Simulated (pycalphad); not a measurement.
An equivalent pycalphad script:

```python
from pycalphad import Database, equilibrium, calculate, variables as v
import numpy as np
db = Database('COST507.tdb')
comps = ['AL', 'CU', 'VA']
phases = ['ALCU_DELTA', 'ALCU_EPSILON', 'ALCU_ETA', 'ALCU_PRIME', 'ALCU_THETA', 'ALCU_ZETA', 'BCC_A2', 'FCC_A1', 'GAMMA_D83', 'GAMMA_H', 'LIQUID']
eq = equilibrium(db, comps, phases, {v.X('CU'): 0.954, v.T: np.arange(2050, 499, -75), v.P: 101325, v.N: 1}, output=['HM', 'SM'])
```

All values are pycalphad results on the COST 507 light-alloy database (1999) (1 atm), not direct measurements. The data set is of 1999 and partly superseded. Phase fractions are per mole of atoms. Kinetics are ignored, which matters at the lower temperatures.

Results at three of the temperatures:

```
T = 1375.00 K, P = 101325 Pa, N = 1 mol of atoms
G = -78249 J/mol, H = 38747 J/mol, S = 85.09 J/(mol K)  (SER reference)
chemical potentials (J/mol): Al -175489, Cu -73561
phase             fraction      x(Al)      x(Cu)
LIQUID              1.0000     0.0460     0.9540
```

```
T = 1150.00 K, P = 101325 Pa, N = 1 mol of atoms
G = -61621 J/mol, H = 19420 J/mol, S = 70.47 J/(mol K)  (SER reference)
chemical potentials (J/mol): Al -153911, Cu -57171
phase             fraction      x(Al)      x(Cu)
FCC_A1              1.0000     0.0460     0.9540
```

```
T = 1075.00 K, P = 101325 Pa, N = 1 mol of atoms
G = -56408 J/mol, H = 17236 J/mol, S = 68.51 J/(mol K)  (SER reference)
chemical potentials (J/mol): Al -147311, Cu -52025
phase             fraction      x(Al)      x(Cu)
FCC_A1              1.0000     0.0460     0.9540
```

Changes of the phase set, refined by bisection:

| T (K) | phases above | phases below |
|---|---|---|
| 1357.7 | LIQUID | FCC_A1 + LIQUID |
| 1357.5 | FCC_A1 + LIQUID | FCC_A1 |

FCC_A1 is fcc.
